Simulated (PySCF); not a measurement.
Gas-phase reaction: 2 TiCl₃NH₂ + Ti(NH₂)₄ + 3 Cl₂ → 3 NH + 3 TiCl₄.NH₃

Computed with PySCF and rigid-rotor harmonic-oscillator thermochemistry at 1 bar. † marks an energy on the PBE0/def2-TZVP geometry and frequencies; other levels use their own. CCSD(T) freezes the core. 6-31G* has spherical d functions here. Open shells (unrestricted): NH (multiplicity 3); the rest are closed-shell singlets. B3LYP is the form with VWN-RPA correlation. Adducts (TiCl₄.NH₃) have no counterpoise correction, and HF, PBE, BLYP, B3LYP and PBE0 lack dispersion. TiCl₃NH₂, Ti(NH₂)₄, TiCl₄.NH₃: computed as isolated molecules; such fragments, hydroxides, amides, oligomers or adducts are transient or little studied in the gas. CCSD(T) isn't extrapolated to the basis-set limit. The harmonic model lacks anharmonicity and excited electronic states, which grow with temperature; levels with a mode under 35 cm⁻¹ are left out. Soft modes under 120 cm⁻¹ make the harmonic entropy rough for TiCl₃NH₂, TiCl₄.NH₃. Warning, large T1 diagnostic: Ti(NH₂)₄, TiCl₃NH₂, TiCl₄.NH₃ (CCSD(T)/def2-SVP†).

```json
[
 {"level": "B3LYP/6-31G*", "ΔE electronic, kJ": "-23", "ΔH°(298 K), kJ": "-23", "ΔS°(298 K), J/K": "-63", "ΔG°(1600 K), kJ": "80"},
 {"level": "CCSD(T)/def2-SVP†", "ΔE electronic, kJ": "-183", "ΔH°(298 K), kJ": "-185", "ΔS°(298 K), J/K": "-60", "ΔG°(1600 K), kJ": "-90"},
 {"level": "HF/def2-TZVP†", "ΔE electronic, kJ": "-455", "ΔH°(298 K), kJ": "-457", "ΔS°(298 K), J/K": "-60", "ΔG°(1600 K), kJ": "-361"},
 {"level": "M06-2X/def2-TZVP†", "ΔE electronic, kJ": "50", "ΔH°(298 K), kJ": "48", "ΔS°(298 K), J/K": "-60", "ΔG°(1600 K), kJ": "143"},
 {"level": "PBE/def2-TZVP†", "ΔE electronic, kJ": "135", "ΔH°(298 K), kJ": "133", "ΔS°(298 K), J/K": "-60", "ΔG°(1600 K), kJ": "228"},
 {"level": "r2SCAN/def2-TZVP†", "ΔE electronic, kJ": "-31", "ΔH°(298 K), kJ": "-33", "ΔS°(298 K), J/K": "-60", "ΔG°(1600 K), kJ": "62"},
 {"level": "ωB97M-V/def2-TZVP†", "ΔE electronic, kJ": "55", "ΔH°(298 K), kJ": "53", "ΔS°(298 K), J/K": "-60", "ΔG°(1600 K), kJ": "149"}
]
```
ΔH° is lowest at HF/def2-TZVP† and highest at PBE/def2-TZVP†. No reference value is set beside these.
